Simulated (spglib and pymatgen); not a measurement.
**Bi2Te2S in R-3m**

```cif
data_Bi6S3Te6
_chemical_formula_sum 'Bi6 Te6 S3'
_space_group_name_H-M_alt 'R-3m :H'
_space_group_IT_number 166
_space_group_name_Hall '-R 3 2"'
_cell_length_a 4.27735
_cell_length_b 4.27735
_cell_length_c 31.27565
_cell_angle_alpha 90.000
_cell_angle_beta 90.000
_cell_angle_gamma 120.000
loop_
_atom_site_label
_atom_site_type_symbol
_atom_site_symmetry_multiplicity
_atom_site_Wyckoff_symbol
_atom_site_fract_x
_atom_site_fract_y
_atom_site_fract_z
_atom_site_occupancy
Bi1 Bi 6 c 0.00000 0.00000 0.38881 1
Te1 Te 6 c 0.00000 0.00000 0.22107 1
S1 S 3 a 0.00000 0.00000 0.00000 1
```

Task: Decompose the zone-centre vibrations into irreducible representations and say which are IR or Raman active.

Result: Point group -3m, 5 atoms in the primitive cell, 15 modes. Γ = 2A1g + 2Eg + 3A2u + 3Eu. Acoustic: A2u + Eu. IR active: 2A2u + 2Eu. Raman active: 2A1g + 2Eg. Silent: none. (Labels as in phonopy's character tables, standard setting.)

Structure: Materials Project mp-27910, relaxed with DFT. Worked out with spglib and pymatgen to 0.01 Å.
